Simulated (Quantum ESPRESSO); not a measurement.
Quantum ESPRESSO run on Zn2SeS (P1, 4 atoms in the cell): self-consistent single point

Method of the run: LDA (PZ), PSlibrary ultrasoft (LDA) pseudopotentials (plane waves; Quantum ESPRESSO 7.5).

Input as run:

```fortran
&CONTROL
  calculation = 'scf'
  prefix = 'Zn2SeS'
  outdir = './work'
  pseudo_dir = './'
  tprnfor = .true.
  tstress = .true.
/
&SYSTEM
  ibrav = 0
  nat = 4
  ntyp = 3
  ecutwfc = 50
  ecutrho = 300
  occupations = 'fixed'
  nbnd = 22
/
&ELECTRONS
  conv_thr = 1e-10
  mixing_beta = 0.4
/
ATOMIC_SPECIES
Zn    65.3800  Zn.pz-dn-rrkjus_psl.1.0.0.UPF
Se    78.9710  Se.pz-n-rrkjus_psl.1.0.0.UPF
S     32.0600  S.pz-n-rrkjus_psl.1.0.0.UPF
CELL_PARAMETERS {angstrom}
   3.9092900000     0.0000000000     0.0000000000
   0.0000000000     3.9092900000     0.0000000000
   0.0000000000     0.0000000000     5.5221200000
ATOMIC_POSITIONS {bohr}
Zn    3.8914993722    0.1309284399    8.0220073675
Zn   -0.0589225998    3.7451236960    2.4496018845
Se   -0.0200791909   -0.0661918875    5.0842424097
S     3.5749898602    3.5776271933    0.0971004146
K_POINTS {automatic}
5 5 3  0 0 0
```

The program printed (abridged):

```
     file Zn.pz-dn-rrkjus_psl.1.0.0.UPF: wavefunction(s)  3D renormalized
     G-vector sticks info
     --------------------
     sticks:   dense  smooth     PW     G-vecs:    dense   smooth      PW
     Sum        1305     869    241                50057    27219    4185

     bravais-lattice index     =            0
     lattice parameter (alat)  =       7.3875  a.u.
     unit-cell volume          =     569.5059 (a.u.)^3
     number of atoms/cell      =            4
     number of atomic types    =            3
     number of electrons       =        36.00
     number of Kohn-Sham states=           22
     kinetic-energy cutoff     =      50.0000  Ry
     charge density cutoff     =     300.0000  Ry
     scf convergence threshold =      1.0E-10
     mixing beta               =       0.4000
     number of iterations used =            8  plain     mixing
     Exchange-correlation= LDA
                           (   1   1   0   0   0   0   0)

     crystal axes: (cart. coord. in units of alat)
               a(1) = (   1.000000   0.000000   0.000000 )
               a(2) = (   0.000000   1.000000   0.000000 )
               a(3) = (   0.000000   0.000000   1.412563 )

     reciprocal axes: (cart. coord. in units 2 pi/alat)
               b(1) = (  1.000000  0.000000  0.000000 )
               b(2) = (  0.000000  1.000000  0.000000 )
               b(3) = (  0.000000  0.000000  0.707933 )

     ./Zn.pz-dn-rrkjus_psl.1.0.0.UPF
     Pseudo is Ultrasoft + core correction, Zval = 12.0
     Using radial grid of 1201 points,  6 beta functions with:
     Q(r) pseudized with 0 coefficients

     ./Se.pz-n-rrkjus_psl.1.0.0.UPF
     Pseudo is Ultrasoft + core correction, Zval =  6.0
     Using radial grid of 1211 points,  4 beta functions with:
     Q(r) pseudized with 0 coefficients

     ./S.pz-n-rrkjus_psl.1.0.0.UPF
     Pseudo is Ultrasoft + core correction, Zval =  6.0
     Using radial grid of 1151 points,  6 beta functions with:
     Q(r) pseudized with 0 coefficients

     atomic species   valence    mass     pseudopotential
     Zn               12.00    65.38000     Zn( 1.00)
     Se                6.00    78.97100     Se( 1.00)
     S                 6.00    32.06000     S ( 1.00)

     No symmetry found

   Cartesian axes

     site n.     atom                  positions (alat units)
         1        Zn     tau(   1) = (   0.5267690   0.0177230   1.0858912  )
         2        Zn     tau(   2) = (  -0.0079760   0.5069550   0.3315880  )
         3        Se     tau(   3) = (  -0.0027180  -0.0089600   0.6882235  )
         4        S      tau(   4) = (   0.4839250   0.4842820   0.0131439  )

     number of k points=    38
                       cart. coord. in units 2pi/alat
        k(    1) = (   0.0000000   0.0000000   0.0000000), wk =   0.0266667
        k(    2) = (   0.0000000   0.0000000   0.2359776), wk =   0.0533333
        k(    3) = (   0.0000000   0.2000000   0.0000000), wk =   0.0533333
   [... 35 lines left out ...]

     Dense  grid:    50057 G-vectors     FFT dimensions: (  45,  45,  60)

     Smooth grid:    27219 G-vectors     FFT dimensions: (  36,  36,  48)

     Initial potential from superposition of free atoms

     starting charge      35.9946, renormalised to      36.0000

     Self-consistent Calculation

     iteration #  1     ecut=    50.00 Ry     beta= 0.40
     Davidson diagonalization with overlap
     ethr =  1.00E-02,  avg # of iterations =  3.3

     Threshold (ethr) on eigenvalues was too large:
     Diagonalizing with lowered threshold

     Davidson diagonalization with overlap
     ethr =  2.38E-04,  avg # of iterations =  2.9

     total energy              =    -338.08194260 Ry
     estimated scf accuracy    <       0.08568127 Ry

     iteration #  2     ecut=    50.00 Ry     beta= 0.40
     Davidson diagonalization with overlap
     ethr =  2.38E-04,  avg # of iterations =  2.0

     total energy              =    -338.08912135 Ry
     estimated scf accuracy    <       0.01057216 Ry

     iteration #  3     ecut=    50.00 Ry     beta= 0.40
     Davidson diagonalization with overlap
     ethr =  2.94E-05,  avg # of iterations =  6.1

     total energy              =    -338.09013609 Ry
     estimated scf accuracy    <       0.00185864 Ry

   [... 7 blocks of this kind left out ...]

     iteration # 11     ecut=    50.00 Ry     beta= 0.40
     Davidson diagonalization with overlap
     ethr =  1.28E-12,  avg # of iterations =  3.8

     total energy              =    -338.09017614 Ry
     estimated scf accuracy    <          1.5E-10 Ry

     iteration # 12     ecut=    50.00 Ry     beta= 0.40
     Davidson diagonalization with overlap
     ethr =  4.09E-13,  avg # of iterations =  2.1

     End of self-consistent calculation

          k = 0.0000 0.0000 0.0000 (  3411 PWs)   bands (ev):

    -7.8378  -6.6444  -1.2713  -1.1924  -1.1430  -1.0654  -0.8840  -0.8118
    -0.7354  -0.7185  -0.6494  -0.5215   0.6867   3.1250   3.1611   5.2967
     5.5357   5.5909   6.8389   8.4459   8.9567  11.4282

          k = 0.0000 0.0000 0.2360 (  3416 PWs)   bands (ev):

    -7.5888  -6.9730  -1.2775  -1.1726  -1.1218  -1.0695  -0.9570  -0.8733
    -0.7503  -0.7269  -0.7008  -0.6567   1.7044   3.4832   3.5308   3.6631
     4.8639   4.9598   8.5728   9.1251   9.3314  10.3702

   [... 36 blocks of this kind left out ...]

     highest occupied, lowest unoccupied level (ev):     5.5909    6.8389

!    total energy              =    -338.09017614 Ry
     estimated scf accuracy    <          4.0E-12 Ry

     The total energy is the sum of the following terms:
     one-electron contribution =    -178.21442600 Ry
     hartree contribution      =     124.10186046 Ry
     xc contribution           =    -104.34042775 Ry
     ewald contribution        =    -179.63718285 Ry

     convergence has been achieved in  12 iterations

     Forces acting on atoms (cartesian axes, Ry/au):

     atom    1 type  1   force =    -0.01777788   -0.02328706   -0.01303719
     atom    2 type  1   force =    -0.00900769   -0.01734273    0.00112479
     atom    3 type  2   force =     0.01322326    0.01633384    0.02858594
     atom    4 type  3   force =     0.01356231    0.02429596   -0.01667354

     Total force =     0.061012     Total SCF correction =     0.000005

          total   stress  (Ry/bohr**3)                   (kbar)     P=      -36.59
  -0.00028305  -0.00001218  -0.00005713          -41.64       -1.79       -8.40
  -0.00001218  -0.00020978   0.00011374           -1.79      -30.86       16.73
  -0.00005713   0.00011374  -0.00025340           -8.40       16.73      -37.28

   JOB DONE.
```

The run converged in 12 iterations.

The starting cell comes from a database of computed structures (which also holds hypothetical and non-ambient phases and stackings), without a prior relaxation at this level. Its atoms were displaced at random from the sites of space group no. 115. With a pressure of about -4 GPa the cell is away from its equilibrium volume at this level.

Cost on one core of a shared machine: roughly 40 s.
